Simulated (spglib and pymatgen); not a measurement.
LaFeGe$_{3}$: one structure

This cell was written in a non-standard basis with a shifted origin.

```
LaFeGe3
1.0
    4.40482     0.00000    -9.88830
    2.20241    -2.20241     4.94415
    0.00000    -4.40482     0.00000
Fe Ge La
2 6 2
Direct
  0.31536   0.77745   0.08718
  0.81536   0.77745   0.58718
  0.43218   0.54381   0.20400
  0.27032   0.86753   0.54214
  0.02032   0.36753   0.29214
  0.93218   0.54381   0.70400
  0.52032   0.36753   0.79214
  0.77032   0.86753   0.04214
  0.65018   0.10780   0.42200
  0.15018   0.10780   0.92200
```

Q: Determine the space group and list the independent atoms.

A: Tetragonal, point group 4mm, Pearson symbol tI10; the primitive cell holds 5 atoms. Sites, in one of the equivalent choices of origin:

Space group I4mm (No. 107); a = 4.405 Å, b = 4.405 Å, c = 9.888 Å, α = 90.00°, β = 90.00°, γ = 90.00°

| atom | site | symmetry | x | y | z |
|---|---|---|---|---|---|
| La | 2a | 4mm | 0.0000 | 0.0000 | 0.5637 |
| Fe | 2a | 4mm | 0.0000 | 0.0000 | 0.2334 |
| Ge | 4b | 2mm. | 0.0000 | 0.5000 | 0.3235 |
| Ge | 2a | 4mm | 0.0000 | 0.0000 | 0.9997 |

Coordinates from mp-19743 of the Materials Project (computed, not measured). (spglib and pymatgen; tolerance 0.01 Å.)
